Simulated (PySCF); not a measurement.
Gas-phase reaction: 2 SnH3Cl + SnCl4 ⇌ 3 SnH2 + 3 Cl2

Energies from PySCF, thermal terms from the rigid-rotor harmonic-oscillator model, ideal gas at 1 bar. † marks an energy on the PBE0/def2-TZVP geometry and frequencies. CCSD(T) freezes the core. All species are closed-shell singlets. Sn: scalar-relativistic def2 core potential, no spin-orbit coupling. SnH3Cl, SnH2: computed as isolated molecules; such fragments, hydroxides, amides, oligomers or adducts are transient or little studied in the gas. CCSD(T) isn't extrapolated to the basis-set limit.

PBE/def2-TZVP† gives ΔH°(298 K) = 1148 kJ.

### Question
What do HF/def2-TZVP†, CCSD(T)/def2-TZVPP†, BLYP/def2-TZVP† give?

### Answer
HF/def2-TZVP†: 1265 kJ; CCSD(T)/def2-TZVPP†: 1241 kJ; BLYP/def2-TZVP†: 1062 kJ. For scale, ΔH°(298 K) is 1148 kJ at this level, 1232 kJ at ωB97M-V/def2-TZVP†, and runs from 634 to 1352 kJ over the 18 levels computed.
